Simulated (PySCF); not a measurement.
Gas-phase reaction: 4 HCN + 2 CH₄ ⇌ 2 N₂ + 3 C₂H₄

Computed with PySCF (xtb for GFN2) and rigid-rotor harmonic-oscillator thermochemistry at 1 bar. The comparison is the NASA 1993 polynomial table, which mixes measured and estimated data. † marks an energy on the PBE0/def2-TZVP geometry and frequencies; other levels use their own. MP2 freezes the core. All species are closed-shell singlets. MP2 isn't extrapolated to the basis-set limit.

Levels: a) ωB97X-V/def2-TZVP†; b) MP2/def2-TZVPP†; c) GFN2-xTB.

Q: Order the levels by the distance of their ΔH°(298 K) from the table for this reaction, closest first.

A: a (-5 kJ), b (+49 kJ), c (+308 kJ)

The table gives -233 kJ. The order holds for this reaction alone, and for the 1993 entries, some of which have been revised since.
